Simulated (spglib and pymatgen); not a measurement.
## TeI4 in I4₁/amd

```cif
data_I64Te16
_chemical_formula_sum 'Te16 I64'
_space_group_name_H-M_alt 'I41/amd :1'
_space_group_IT_number 141
_space_group_name_Hall 'I 4bw 2bw -1bw'
_cell_length_a 17.33655
_cell_length_b 17.33655
_cell_length_c 12.09511
_cell_angle_alpha 90.000
_cell_angle_beta 90.000
_cell_angle_gamma 90.000
loop_
_atom_site_label
_atom_site_type_symbol
_atom_site_symmetry_multiplicity
_atom_site_Wyckoff_symbol
_atom_site_fract_x
_atom_site_fract_y
_atom_site_fract_z
_atom_site_occupancy
Te1 Te 16 h 0.36155 0.00000 0.10500 1
I1 I 32 i 0.25454 0.12010 0.11490 1
I2 I 16 h 0.00000 0.12409 0.12650 1
I3 I 16 h 0.12600 0.00000 0.37355 1
```

Question: How many optical modes are there at Γ, of which symmetry, and which show in IR and Raman spectra?

Answer: Point group 4/mmm, 40 atoms in the primitive cell, 120 modes. Γ = 9A1g + 6A2g + 9B1g + 6B2g + 15Eg + 6A1u + 9A2u + 6B1u + 9B2u + 15Eu. Acoustic: A2u + Eu. IR active: 8A2u + 14Eu. Raman active: 9A1g + 9B1g + 6B2g + 15Eg. Silent: 6A2g + 6A1u + 6B1u + 9B2u. (Labels as in phonopy's character tables, standard setting.)

The structure is the DFT-relaxed one (GGA, GGA+U or r2SCAN) of Materials Project entry mp-567914. (spglib and pymatgen; tolerance 0.01 Å.)
